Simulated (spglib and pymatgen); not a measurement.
```
CELL_PARAMETERS angstrom
      9.66974     0.00000     0.00000
     -4.83487     8.37424     0.00000
      0.00000     0.00000     6.13989
ATOMIC_POSITIONS crystal
  Tb 0.84682 0.22476 0.82076
  Tb 0.62206 0.84682 0.32076
  Tb 0.77524 0.62206 0.82076
  Tb 0.15318 0.77524 0.32076
  Tb 0.37794 0.15318 0.82076
  Tb 0.22476 0.37794 0.32076
  Ga 0.33333 0.66667 0.89407
  Ga 0.66667 0.33333 0.39407
  Fe 0.00000 0.00000 0.00216
  Fe 0.00000 0.00000 0.50216
  S  0.13705 0.23798 0.73646
  S  0.89907 0.13705 0.23646
  S  0.76202 0.89907 0.73646
  S  0.86295 0.76202 0.23646
  S  0.10093 0.86295 0.73646
  S  0.23798 0.10093 0.23646
  S  0.56984 0.08879 0.55276
  S  0.48105 0.56984 0.05276
  S  0.91121 0.48105 0.55276
  S  0.43016 0.91121 0.05276
  S  0.51895 0.43016 0.55276
  S  0.08879 0.51895 0.05276
  S  0.33333 0.66667 0.52511
  S  0.66667 0.33333 0.02511
```

**Question.** Give the reciprocal lattice vectors (with 2π) and the volume of the Brillouin zone.

**Answer.** rows in 1/Å:
```
0.6498  0.3751  0.0000
0.0000  0.7503  0.0000
0.0000  0.0000  1.0233
```

Zone volume 0.4989 Å⁻³.

**Question.** How many irreducible k-points remain of a Γ-centred 3×3×4 mesh, with time reversal?

**Answer.** 9 of 36.

Structure: Materials Project mp-1190757, relaxed with DFT. By spglib and pymatgen, symprec 0.01 Å.
